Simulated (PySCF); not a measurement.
Gas-phase reaction: WO₃ + 2 ClO → WO₂Cl₂ + O₃

Computed with PySCF (xtb for GFN2) and rigid-rotor harmonic-oscillator thermochemistry at 1 bar. † marks an energy on the PBE0/def2-TZVP geometry and frequencies; other levels use their own. Open shells (unrestricted): ClO (multiplicity 2, electronic degeneracy 4); the rest are closed-shell singlets. GFN2 has no spin-polarisation term. Spin-orbit splitting is ignored; it lowers the true energy and changes the entropy of ClO. B3LYP is the form with VWN-RPA correlation. W: scalar-relativistic def2 core potential, no spin-orbit coupling. The harmonic model lacks anharmonicity and excited electronic states, which grow with temperature; levels with a mode under 35 cm⁻¹ are left out. Strong static correlation: O₃. Soft modes under 120 cm⁻¹ make the harmonic entropy rough for WO₂Cl₂.

| level | ΔE electronic, kJ | ΔH°(298 K), kJ | ΔS°(298 K), J/K | ΔG°(600 K), kJ |
|---|---|---|---|---|
| B3LYP/def2-TZVP† | -334 | -326 | -160 | -230 |
| GFN2-xTB | -522 | -511 | -169 | -409 |
| PBE/def2-SVP | -438 | -431 | -158 | -337 |
| PBE/def2-TZVP† | -380 | -372 | -160 | -276 |
| PBE0/def2-QZVP† | -352 | -344 | -160 | -248 |
| r2SCAN/def2-TZVP† | -376 | -368 | -160 | -272 |
| LDA/def2-TZVP† | -451 | -443 | -160 | -347 |
| ωB97M-V/def2-TZVP† | -367 | -359 | -160 | -263 |
ΔH° is lowest at GFN2-xTB and highest at B3LYP/def2-TZVP†. No reference value is set beside these.
